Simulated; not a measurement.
Computed with frozen-core CCSD(T)/cc-pVTZ // r2SCAN-D4/def2-TZVP.

Input for the program:
```yaml
crystal:
  periodic: [false, false, false]
  atoms:
    - { symbol: Si, position_ang: [-2.186705, -0.037759, 0.161292] }
    - { symbol: Ga, position_ang: [-0.078703, -0.136852, -1.045738] }
    - { symbol: Si, position_ang: [2.185487, 0.033827, -0.178175] }
    - { symbol: H, position_ang: [-3.07009, 0.978677, -0.474164] }
    - { symbol: H, position_ang: [-2.853124, -1.36328, 0.019537] }
    - { symbol: H, position_ang: [-2.102012, 0.27628, 1.616434] }
    - { symbol: H, position_ang: [2.32299, 0.071975, 1.305904] }
    - { symbol: H, position_ang: [2.784694, 1.285101, -0.722947] }
    - { symbol: H, position_ang: [2.997464, -1.107971, -0.682142] }
basis:
  gaussian: { orbitals: cc-pVTZ }
correlation:
  method: ccsd_t
magnetization:
  spin_polarized: true
  initial_magnetization: 1
```

Output:

```
Functional definition: HF
1150 factors; integrals over basis functions are off by at most 1.1e-3 eV
mean field evaluation 1: about -68152.6060 eV, gradient 1.1e1 eV
mean field evaluation 2: about -68152.6091 eV, gradient 1.1e1 eV
mean field evaluation 4: about -68154.6125 eV, gradient 2.1e0 eV
mean field evaluation 8: about -68154.6664 eV, gradient 4.2e-3 eV
mean field evaluation 16: about -68154.6593 eV, gradient 2.6e-1 eV
mean field evaluation 32: about -68153.4781 eV, gradient 9.7e-3 eV
mean field evaluation 64: about -68151.4491 eV, gradient 1.7e-2 eV
mean field evaluation 96: about -68151.4511 eV, gradient 1.6e-1 eV
mean field -68154.66643456 eV, -2504.6377945781 hartree, gradient 7.4e-6 eV, S^2 0.760948; 5 other end points of the search recorded, 0 dependent functions left out
determinant -68154.66643456 eV, -2504.6377945781 hartree, with singles and doubles -68167.03081769 eV, -2505.0921772770 hartree
determinant -68153.47811627 eV, -2504.5941246862 hartree, with singles and doubles -68165.94836739 eV, -2505.0523979623 hartree
determinant -68151.47937318 eV, -2504.5206722325 hartree, with singles and doubles -68163.57505568 eV, -2504.9651803657 hartree
determinant -68151.44907219 eV, -2504.5195586915 hartree, with singles and doubles -68163.61212310 eV, -2504.9665425681 hartree
19 core orbitals not correlated
reference -68154.66643456 eV, -2504.6377945781 hartree; 14, 13 occupied and 162, 163 virtual orbitals, 1150 factors
second order -10.59134211 eV of doubles, -0.00000000 eV of singles
cycle   1  -12.11186070 eV  change   -7.8e-1 eV  update   2.7e-2
cycle   2  -12.12977653 eV  change   -1.8e-2 eV  update   6.6e-3
cycle   3  -12.13202170 eV  change   -2.2e-3 eV  update   2.7e-3
cycle   4  -12.13431030 eV  change   -2.3e-3 eV  update   9.4e-4
cycle   5  -12.13429920 eV  change    1.1e-5 eV  update   4.2e-4
cycle   6  -12.13461831 eV  change   -3.2e-4 eV  update   1.6e-4
cycle   7  -12.13460706 eV  change    1.1e-5 eV  update   6.0e-5
cycle   8  -12.13460868 eV  change   -1.6e-6 eV  update   2.4e-5
perturbative correction -0.50185885 eV, -0.0184429726 hartree
Total energy: -68167.30290210 eV, -2505.1021761946 hartree
```

Cost: about 3 core-minutes (a rough figure).
